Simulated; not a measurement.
## Screening in Zn3Sb4O6F6 (I-43m)

How strongly does Zn3Sb4O6F6 (I-43m) screen? Routes: perturbation theory, a sum over states and the RPA step of G0W0.

Calculated with an electronic-structure code; linear response on PBE, plane waves, PAW.

### Step 1. Set-up

Symmetry: I-43m, No. 217, cubic system. Conventional cell: a = 8.129 Å, b = 8.129 Å, c = 8.129 Å, α = 90.00°, β = 90.00°, γ = 90.00°. Nearest to Zn lie 2 O at 2.02 Å and 4 F at 2.03 Å. Nearest to Sb lie 3 O at 2.01 Å. Nearest to O lie 2 Sb at 2.01 Å and 1 Zn at 2.02 Å. F has 2 Zn at 2.03 Å nearest. Farther neighbours and most contacts between anions are not listed.

Geometry: measured cell, ions relaxed with PBE. The runs that relaxed it are not among those shown. Spin-orbit coupling is left out unless a step names it.

### Step 2. Response to a homogeneous field

ε∞ sets how strongly the crystal screens. Perturbation theory gives it with local fields and without a sum over empty bands.

This step: dielectric response by perturbation theory, PBE, plane waves, PAW; PAW set soft_1.

Input file input.yaml:

```yaml
crystal:
  lattice:
    - [-4.06455, 4.06455, 4.06455]
    - [4.06455, -4.06455, 4.06455]
    - [4.06455, 4.06455, -4.06455]
  atoms:
    - { symbol: Zn, position: [0.0, 0.5, 0.5] }
    - { symbol: Zn, position: [0.5, 0.0, 0.5] }
    - { symbol: Zn, position: [0.5, 0.5, 0.0] }
    - { symbol: Sb, position: [0.3263421628, 0.0, 0.0] }
    - { symbol: Sb, position: [0.0, 0.0, 0.3263421628] }
    - { symbol: Sb, position: [0.0, 0.3263421628, 0.0] }
    - { symbol: Sb, position: [0.6736578372, 0.6736578372, 0.6736578372] }
    - { symbol: O, position: [0.0, 0.7488176488, 0.7488176488] }
    - { symbol: O, position: [0.2511823512, 0.0, 0.2511823512] }
    - { symbol: O, position: [0.0, 0.2511823512, 0.2511823512] }
    - { symbol: O, position: [0.7488176488, 0.0, 0.7488176488] }
    - { symbol: O, position: [0.2511823512, 0.2511823512, 0.0] }
    - { symbol: O, position: [0.7488176488, 0.7488176488, 0.0] }
    - { symbol: F, position: [0.25, 0.75, 0.5] }
    - { symbol: F, position: [0.75, 0.25, 0.5] }
    - { symbol: F, position: [0.5, 0.25, 0.75] }
    - { symbol: F, position: [0.5, 0.75, 0.25] }
    - { symbol: F, position: [0.75, 0.5, 0.25] }
    - { symbol: F, position: [0.25, 0.5, 0.75] }
kpoints:
  mp_grid: { grid: [4, 4, 4] }
hamiltonian:
  xc: pbe
  pseudopotentials: { kind: paw, paw: { folder: soft_1 } }
scf:
  occupations: { method: fixed }
dielectric: {}
```

On the command line:

```
$ dft run input.yaml --threads 2 --pin off --max-ram 92160MiB --backend cuda --events-out ev --progress --plain --runs-dir out --devices 1 --max-vram 13GiB
```

Numbers of over 12 decimals in the logs are rounded to 6 here.

The program printed:

```text
GPUs: using 1 of 1 available (devices: 1).
Engine: dft, x86_64-unknown-linux-gnu
Pseudopotentials: kind: paw
Pseudopotential: Zn, paw, valence charge 12, recommended cutoff 420 eV (normal), soft_1/Zn.paw
Pseudopotential: Sb, paw, valence charge 15, recommended cutoff 420 eV (normal), soft_1/Sb.paw
Pseudopotential: O, paw, valence charge 6, recommended cutoff 420 eV (normal), soft_1/O.paw
Pseudopotential: F, paw, valence charge 7, recommended cutoff 420 eV (normal), soft_1/F.paw
Functional definition: PBE
  parameter kappa = 0.804
  parameter beta = 0.066725
  exchange = pbe_x(kappa = kappa, mu = beta*pi^2/3)
  correlation = pbe_c(beta = beta)
device memory: the entry about to start is reckoned to put 3.7 GiB on a device that reports 42.2 GiB free (of which the cap on the GPU budget leaves the run 13.0 GiB)
GPU FFT provider: cuFFT
GPU libraries: cuBLAS 13.8.2, cuFFT 12.4.0, cuSOLVER 12.3.4
Crystal: 19 atoms, lattice volume = 268.595 Å³
Basis set: ecut = 420 eV, 5281 PW (Γ), exchange–correlation on 96×96×96 points (8 copies of the dense FFT grid, shifted against one another)
Bands: 106, of which v1, the nominal top of the filled ones, is band 87 counted from 1 (86 counted from 0)
Symmetry: 24 space group operations
k-points: 18 of 64 (irreducible under 4 space group operations, time reversal used)
Non-local potential: Zn, projectors of the file, l = 0: 2, l = 1: 2, l = 2: 3, l = 3: 1
Non-local potential: Sb, projectors of the file, l = 0: 2, l = 1: 2, l = 2: 2, l = 3: 1
Non-local potential: O, projectors of the file, l = 0: 2, l = 1: 2, l = 2: 1
Non-local potential: F, projectors of the file, l = 0: 2, l = 1: 2, l = 2: 1
PAW form: soft (Blöchl's): semilocal exchange-correlation on the pseudo side does not see the compensation charge
PAW one-centre angular grid: Zn, 590 points (default); XC on 64 Gauss nodes
PAW one-centre angular grid: Sb, 590 points (default); XC on 64 Gauss nodes
PAW one-centre angular grid: O, 110 points (default); XC on 64 Gauss nodes
PAW one-centre angular grid: F, 110 points (default); XC on 64 Gauss nodes
Initial density: superposition of atomic densities (chi_scale 0.1, normalization cell, long waves kept (reshape's long-wave potential 0.30 eV rms))
Initial wavefunctions: pseudopotential atomic-orbital guess
GPU buffer pool allocated for 110592 grid points (all kernels)
GPU transforms: local potential and band sums: pruned to the plane-wave sphere, on 48×48×48
Functional: x = pbe(κ = 0.804, μ = 0.219515), c = pbe(β = 0.066725)
SCF iter   1: F=—  HF=-44169.890670 eV  |F-HF|=—  |Δ(HF+E_count)|=         —  Δρ=1.78e-1  dr2=7.51e1  ethr=3.10e-3  ⟨swp⟩=4.0  Hψ=7034  notcnv=0  defer=273
preconditioner: auto → Resta (q_TF=auto, 2.538 Å⁻¹)  ε∞=4.9  [insulator: Δε(μ)=0.823 eV  Ē_g=13.291 eV  n_scr=78 (ndim 8)  ℏωp=26.2 eV  f_vac=0.021  ε∞_Penn≈4.9]
SCF iter   2: F=—  HF=-44154.574082 eV  |F-HF|=—  |Δ(HF+E_count)|=    1.53e1  Δρ=7.44e-2  dr2=7.81e0  ethr=3.10e-3  ⟨swp⟩=3.9  Hψ=4494  notcnv=0  defer=302
SCF iter   3: F=—  HF=-44152.610419 eV  |F-HF|=—  |Δ(HF+E_count)|=    1.96e0  Δρ=2.64e-2  dr2=1.73e0  ethr=3.10e-3  ⟨swp⟩=2.0  Hψ=3472  notcnv=0  defer=272
SCF iter   4: F=—  HF=-44152.207202 eV  |F-HF|=—  |Δ(HF+E_count)|=   4.03e-1  Δρ=8.28e-3  dr2=2.13e-1  ethr=9.93e-4  ⟨swp⟩=2.0  Hψ=3153  notcnv=0  defer=303
SCF iter   5: F=—  HF=-44152.209315 eV  |F-HF|=—  |Δ(HF+E_count)|=   2.11e-3  Δρ=4.84e-3  dr2=3.59e-2  ethr=1.23e-4  ⟨swp⟩=2.9  Hψ=2678  notcnv=0  defer=306
SCF iter   6: F=—  HF=-44152.187830 eV  |F-HF|=—  |Δ(HF+E_count)|=   2.15e-2  Δρ=2.27e-3  dr2=8.43e-3  ethr=2.06e-5  ⟨swp⟩=2.0  Hψ=3168  notcnv=0  defer=306
SCF iter   7: F=—  HF=-44152.186316 eV  |F-HF|=—  |Δ(HF+E_count)|=   1.51e-3  Δρ=4.48e-4  dr2=5.28e-4  ethr=4.84e-6  ⟨swp⟩=2.0  Hψ=2647  notcnv=0  defer=306
SCF iter   8: F=—  HF=-44152.187222 eV  |F-HF|=—  |Δ(HF+E_count)|=   9.06e-4  Δρ=3.11e-4  dr2=2.07e-4  ethr=3.03e-7  ⟨swp⟩=2.0  Hψ=2826  notcnv=0  defer=306
SCF iter   9: F=—  HF=-44152.186281 eV  |F-HF|=—  |Δ(HF+E_count)|=   9.41e-4  Δρ=1.05e-4  dr2=2.17e-5  ethr=1.19e-7  ⟨swp⟩=2.0  Hψ=2813  notcnv=0  defer=232
SCF iter  10: F=—  HF=-44152.187132 eV  |F-HF|=—  |Δ(HF+E_count)|=   8.51e-4  Δρ=2.61e-5  dr2=1.12e-6  ethr=1.25e-8  ⟨swp⟩=2.0  Hψ=2881  notcnv=0  defer=232
[...]
SCF iter  13: F=—  HF=-44152.187134 eV  |F-HF|=—  |Δ(HF+E_count)|=   2.12e-8  Δρ=5.33e-7  dr2=1.16e-9  ethr=7.05e-12  ⟨swp⟩=2.0  Hψ=2774  notcnv=0  defer=232
SCF iter  14: F=—  HF=-44152.187134 eV  |F-HF|=—  |Δ(HF+E_count)|=   1.27e-9  Δρ=2.61e-7  dr2=1.51e-10  ethr=1.00e-12  ⟨swp⟩=2.0  Hψ=2666  notcnv=0  defer=232
SCF iter  15: F=-44152.187134 eV  HF=-44152.187134 eV  |F-HF|=3.64e-11  |Δ(HF+E_count)|=  8.73e-11  Δρ=1.26e-7  dr2=3.12e-11  ethr=1.00e-12  ⟨swp⟩=12.9  Hψ=9374  notcnv=0
SCF 1 converged in 15 iterations: F = -44152.187134 eV  dr2 = 3.12e-11
  greatest PAW one-centre occupation: 0.997 electrons in one spin orbital (limit 2), on the Sb atom at site 3 (counted from 0), in its partial waves of l = 2
the response reads at least the filled bands of the reference SCF and the lowest empty band at each k-point, and that SCF's band table does not vouch for those bands. The notice of the band table in this run's record says why
device memory: the entry about to start is reckoned to put 0.1 GiB (of the 0.3 GiB reckoned in all, the device holds 0.2 GiB already) on a device that reports 53.2 GiB free (of which the cap on the GPU budget leaves the run 12.9 GiB)
device memory: the entry about to start is reckoned to put 3.3 GiB (of the 3.4 GiB reckoned in all, the device holds 0.2 GiB already) on a device that reports 53.2 GiB free (of which the cap on the GPU budget leaves the run 12.8 GiB)
DFPT response loops at Γ: preconditioner auto → Resta (q_TF=auto, 2.538 Å⁻¹)  ε∞=4.6 (no band partly filled); β = 1.00, the filter's whole step (`scf.mixing.beta` (0.50) is not read by the response loops at its default; to damp them type it under 1.00, their step now; it binds the ground state too); Broyden in place of MSR1
── the response to a field inside a basis, on 4×4×4 k-points: an SCF that follows is theirs, and a resumed run solves both again ──
device memory: the entry about to start is reckoned to put 0.7 GiB on a device that reports 50.0 GiB free (of which the cap on the GPU budget leaves the run 12.8 GiB)
GPU FFT provider: cuFFT
GPU libraries: cuBLAS 13.8.2, cuFFT 12.4.0, cuSOLVER 12.3.4
Bands: 88, of which v1, the nominal top of the filled ones, is band 87 counted from 1 (86 counted from 0)
k-points: 6 of 64 (time reversal used)
Initial density: handed on by an earlier stage of this run
Initial wavefunctions: pseudopotential atomic-orbital guess (no wavefunctions were taken with the density)
GPU buffer pool allocated for 110592 grid points (all kernels)
GPU transforms: band sums: pruned to the plane-wave sphere, on 48×48×48
Eigensolver: Dense (6 Hₖ)
SCF iter   1: F=—  HF=-44150.483379 eV  |F-HF|=—  |Δ(HF+E_count)|=         —  Δρ=6.83e-4  dr2=6.07e-4  ethr=1.00e-1
preconditioner: auto → Resta (q_TF=auto, 2.538 Å⁻¹)  ε∞=5.0  [insulator: Δε(μ)=3.077 eV  Ē_g=14.929 eV  n_scr=78 (ndim 8)  ℏωp=29.9 eV  f_vac=0.075  ε∞_Penn≈5.0]
SCF iter   2: F=—  HF=-44150.483455 eV  |F-HF|=—  |Δ(HF+E_count)|=   7.58e-5  Δρ=4.34e-4  dr2=2.39e-4  ethr=3.49e-7
SCF iter   3: F=—  HF=-44150.483479 eV  |F-HF|=—  |Δ(HF+E_count)|=   2.44e-5  Δρ=1.92e-4  dr2=5.88e-5  ethr=1.37e-7
SCF iter   4: F=—  HF=-44150.483457 eV  |F-HF|=—  |Δ(HF+E_count)|=   2.21e-5  Δρ=3.19e-5  dr2=3.47e-6  ethr=3.38e-8
SCF iter   5: F=—  HF=-44150.483458 eV  |F-HF|=—  |Δ(HF+E_count)|=   1.23e-6  Δρ=2.19e-5  dr2=7.20e-7  ethr=1.99e-9
SCF iter   6: F=—  HF=-44150.483458 eV  |F-HF|=—  |Δ(HF+E_count)|=   2.02e-8  Δρ=5.79e-6  dr2=1.09e-7  ethr=4.14e-10
SCF iter   7: F=-44150.483458 eV  HF=-44150.483458 eV  |F-HF|=1.00e-8  |Δ(HF+E_count)|=   1.36e-8  Δρ=1.69e-6  dr2=8.87e-9  ethr=6.27e-11
SCF 1 converged in 7 iterations: F = -44150.483458 eV  dr2 = 8.87e-9
  greatest PAW one-centre occupation: 0.997 electrons in one spin orbital (limit 2), on the Sb atom at site 4 (counted from 0), in its partial waves of l = 2
device memory: the entry about to start is reckoned to put 0.1 GiB (of the 0.2 GiB reckoned in all, the device holds 0.1 GiB already) on a device that reports 51.3 GiB free (of which the cap on the GPU budget leaves the run 12.8 GiB)
device memory: the entry about to start is reckoned to put 3.1 GiB (of the 3.2 GiB reckoned in all, the device holds 0.1 GiB already) on a device that reports 51.1 GiB free (of which the cap on the GPU budget leaves the run 12.5 GiB)
DFPT response loops at Γ: preconditioner auto → Resta (q_TF=auto, 2.538 Å⁻¹)  ε∞=4.4 (no band partly filled); β = 1.00, the filter's whole step (`scf.mixing.beta` (0.50) is not read by the response loops at its default; to damp them type it under 1.00, their step now; it binds the ground state too); Broyden in place of MSR1
SCF converged after 15 iterations
Free energy (F): -44152.187134 eV
Harris-Foulkes:  -44152.187134 eV  (|F-HF|=3.64e-11)
Internal energy: -44152.187134 eV  (E = F + TS)
E sigma→0 (E₀):  -44152.187134 eV
Fermi energy:    6.305322 eV
--- Per-component energies (eV) ---
  E_band       = -859.372532
  E_kinetic    = 3287.751429
  E_local      = -18301.208557  (includes V_loc(G=0)·N_el)
  E_nonlocal   = 4882.766509
  E_hartree    = 7158.093879
  E_xc         = -1520.457960
  E_vxc        = -1653.819359  (∫ρ·V_xc dr)
  E_paw        = -26080.114734  (= ΣΔE_a)
  E_vpaw       = -3391.058966  (= ΣTr[D̂ρ^β])
  E_aug_tail   = 0.008719  (compensation charges beyond the density's cutoff)
  E_ewald      = -13579.026419
  E_smearing   = -0.000000  (= −TS)
  E_closure    = -0.000000  (closes the sum)
  Σ components = -44152.187134   (vs F -44152.187134, Δ=0.00e0)
--- Band table (eV; the first three rows and the last of 18) ---
  k-point 0: bands = [... 83 lower, 5.6341, 6.1510, 6.3053, 6.3053, 10.3950, 10.3950, 11.0756, 11.0756, ... 15 higher]
  k-point 1: bands = [... 83 lower, 5.6920, 5.9147, 6.1325, 6.1797, 10.2466, 10.3599, 10.8741, 10.9945, ... 15 higher]
  k-point 2: bands = [... 83 lower, 5.6198, 5.6898, 5.7228, 6.0594, 10.0486, 10.3421, 10.6867, 10.9952, ... 15 higher]
  k-point 17: bands = [... 83 lower, 5.7889, 5.7889, 6.2541, 6.2541, 9.1249, 9.1249, 11.3701, 11.5182, ... 15 higher]
--- Dielectric response (ions clamped): 3 representative field directions + reference, inside a basis on a mesh of 64 k-points (Σ response iterations 18) ---
  ε∞ (high-frequency dielectric tensor):
        3.769750     0.000000    -0.000000
        0.000000     3.769750    -0.000000
       -0.000000    -0.000000     3.769750
  Born effective charges Z* (e; rows j = field, columns β = displacement):
    site 0:
         2.90943    0.00000    0.00000
         0.00000    2.25780   -0.00000
         0.00000   -0.00000    2.25780
    site 1:
         2.25780    0.00000   -0.00000
         0.00000    2.90943   -0.00000
        -0.00000   -0.00000    2.25780
    site 2:
         2.25780    0.00000   -0.00000
         0.00000    2.25780   -0.00000
        -0.00000   -0.00000    2.90943
    site 3:
         3.29867    0.15808    0.15808
         0.15808    3.29867   -0.15808
         0.15808   -0.15808    3.29867
    site 4:
         3.29867   -0.15808    0.15808
        -0.15808    3.29867    0.15808
         0.15808    0.15808    3.29867
    site 5:
         3.29867    0.15808   -0.15808
         0.15808    3.29867    0.15808
        -0.15808    0.15808    3.29867
    site 6:
         3.29867   -0.15808   -0.15808
        -0.15808    3.29867   -0.15808
        -0.15808   -0.15808    3.29867
    site 7:
        -1.71070    0.00000   -0.00000
         0.00000   -2.04799   -1.14594
         0.00000   -1.14594   -2.04799
    site 8:
        -2.04799   -0.00000    1.14594
         0.00000   -1.71070    0.00000
         1.14594   -0.00000   -2.04799
    site 9:
        -1.71070    0.00000    0.00000
         0.00000   -2.04799    1.14594
        -0.00000    1.14594   -2.04799
    site 10:
        -2.04799    0.00000   -1.14594
         0.00000   -1.71070    0.00000
        -1.14594    0.00000   -2.04799
    site 11:
        -2.04799    1.14594   -0.00000
         1.14594   -2.04799    0.00000
        -0.00000    0.00000   -1.71070
    site 12:
        -2.04799   -1.14594    0.00000
[...]
site 13:
[...]
site 14:
[...]
site 15:
        -1.79323    0.00000    0.00000
         0.00000   -1.35498   -0.15622
         0.00000    0.15622   -1.35498
    site 16:
        -1.79323    0.00000   -0.00000
         0.00000   -1.35498    0.15622
         0.00000   -0.15622   -1.35498
    site 17:
        -1.35498    0.00000    0.15622
         0.00000   -1.79323    0.00000
        -0.15622    0.00000   -1.35498
    site 18:
        -1.35498    0.00000   -0.15622
         0.00000   -1.79323    0.00000
         0.15622    0.00000   -1.35498
  Z* charge neutrality: 2.690e-2 e pre-enforcement
  solved inside a basis spanned on kpoints, on 4×4×4 k-points, taken by the longest dipole's decay: ε∞ is read to err by 1.8e-2, Z* by 8.9e-2 e (field_mesh: kpoints solves on kpoints); Z* is corrected for what the basis lacks
```

Run time: 74 s. Hardware: 1 × NVIDIA H100 80GB HBM3 (shared by 6 runs) with 2 threads of AMD EPYC 7R13 (Zen 3), shared host; peak memory 2.7 GiB; 2 min of CPU time.

Reading the cycles: dr2 is the Hartree energy of the density residual (eV), the measure of convergence; HF is the Harris–Foulkes estimate of the energy, which meets the free energy F at convergence.

This step gave:

```yaml
stated_error_of_eps_infinity: 0.018
```

One over ε∞ averages 0.27, near the quarter of exact exchange in PBE0.

High-frequency dielectric tensor:

```
3.77 0.00 0.00
0.00 3.77 0.00
0.00 0.00 3.77
```

Born effective charge (e), principal values of the symmetric part by kind of site:

| atom | atoms with these values | low | middle | high | mean |
| --- | --- | --- | --- | --- | --- |
| Zn1 | 3 | 2.26 | 2.26 | 2.91 | 2.48 |
| Sb4 | 4 | 2.98 | 3.46 | 3.46 | 3.30 |
| O8 | 6 | -3.19 | -1.71 | -0.90 | -1.94 |
| F14 | 6 | -1.79 | -1.35 | -1.35 | -1.50 |

In full for O8:

```
-1.71  0.00  0.00
 0.00 -2.05 -1.15
 0.00 -1.15 -2.05
```

### Step 3. Independent-particle spectrum

The independent-particle spectrum shows where the oscillator strength lies, before excitons and local fields.

This step: independent-particle optics on PBE, plane waves, PAW; PAW set soft_1.

Changes to input.yaml since step 2:

```diff
@@ -32,2 +32,4 @@
   occupations: { method: fixed }
-dielectric: {}
+  n_extra_bands: 184
+output:
+  optics: { e_range: [0, 25], de: 0.1, sigma: 0.2 }
```

The program printed:

```text
[...]
GPUs: using 1 of 1 available (devices: 1).
[...]
GPU FFT provider: cuFFT
GPU libraries: cuBLAS 13.8.2, cuFFT 12.4.0, cuSOLVER 12.3.4
Crystal: 19 atoms, lattice volume = 268.595 Å³
Basis set: ecut = 420 eV, 5281 PW (Γ)
Bands: 271, of which v1, the nominal top of the filled ones, is band 87 counted from 1 (86 counted from 0)
Symmetry: 24 space group operations
[...]
k-points: 8 of 64 (time reversal used)
[...]
GPU buffer pool allocated for 110592 grid points (all kernels)
[...]
SCF iter   1: F=—  HF=-44169.896930 eV  |F-HF|=—  |Δ(HF+E_count)|=         —  Δρ=1.78e-1  dr2=7.51e1  ethr=3.10e-3  ⟨swp⟩=4.0  Hψ=8001  notcnv=0  defer=1450
[...]
SCF iter  14: F=-44152.187450 eV  HF=-44152.187450 eV  |F-HF|=0.00e0  |Δ(HF+E_count)|=    0.00e0  Δρ=2.76e-8  dr2=1.72e-12  ethr=1.00e-12  ⟨swp⟩=15.1  Hψ=19552  notcnv=0
SCF 1 converged in 14 iterations: F = -44152.187450 eV  dr2 = 1.72e-12
[...]
Optics k sum: 0 of 8 k-points
Optics k sum: 1 of 8 k-points
[...]
Optics k sum: 8 of 8 k-points
[...]
SCF converged after 14 iterations
Free energy (F): -44152.187450 eV
[...]
Internal energy: -44152.187450 eV  (E = F + TS)
E sigma→0 (E₀):  -44152.187450 eV
Fermi energy:    6.305335 eV
[...]
--- Band table (eV; the first three rows and the last of 8) ---
  k-point 0: bands = [... 83 lower, 5.6341, 6.1510, 6.3053, 6.3053, 10.3950, 10.3950, 11.0756, 11.0756, ... 180 higher]
  k-point 1: bands = [... 83 lower, 5.6921, 5.9147, 6.1325, 6.1797, 10.2466, 10.3600, 10.8742, 10.9945, ... 180 higher]
  k-point 2: bands = [... 83 lower, 5.6199, 5.6898, 5.7228, 6.0595, 10.0486, 10.3421, 10.6867, 10.9952, ... 180 higher]
  k-point 7: bands = [... 83 lower, 5.7889, 5.7889, 6.2541, 6.2541, 9.1249, 9.1249, 11.3702, 11.5182, ... 180 higher]
```

Run time: 38 s. Hardware: 1 × NVIDIA H100 80GB HBM3 (shared by 6 runs) with 2 threads; peak memory 2.6 GiB; 48 s of CPU time.

Numbers from this step:

- ε∞ without local fields (xx, yy, zz): 4.188, 4.188, 4.188
- electrons in the f-sum (xx, yy, zz): 111.2, 111.2, 111.2
- bands in the explicit sum (the static value is completed to all bands): 271

The sum gives ε∞ = 4.19 without local fields.

The ε₂, xx=yy=zz has structure finer than the step of the table below, so its rows give means over 1 eV, whole bins alone (the curve runs from 0 to 25 eV). Peaks (eV: height): 5.4: 7.72, 6.3: 4.81.

Independent particles, no local fields, Gaussian width 0.2 eV. Table of ε₂, xx=yy=zz by photon energy; means over each step:

photon energy (eV), ε₂, xx=yy=zz and a bar:
```
        2       0.00 
        3       0.08 #
        4       1.40 #########
        5       4.59 #############################
        6       4.76 ##############################
        7       3.35 #####################
        8       2.95 ###################
        9       2.92 ##################
       10       1.93 ############
       11       1.99 #############
       12       2.19 ##############
       13       1.95 ############
       14       1.69 ###########
       15       1.79 ###########
       16       1.52 ##########
       17       1.33 ########
       18       1.17 #######
       19       0.92 ######
       20       0.92 ######
       21       0.78 #####
       22       0.65 ####
       23       0.52 ###
       24       0.51 ###
```

[end of part 1 of 2]

[Paths, hosts, dates, memory and timing lines, banners, echoed tables and standing remarks are left out of the program output.]

[Logs are printed without paths, hosts, clocks, repeated set-up lines and the standing remarks that a program may print on its own settings, such as how far it seeks lower states.]

[Runs of the session that timed out or met a known fault of the program may be left out.]

[Cells called generated may have been cut or substituted from an entry of the Crystallography Open Database or the Materials Project.]

[Hosts, paths, dates, database ids (printed as entryN), source tags and the programs' standing remarks are cut or masked in the printed files.]
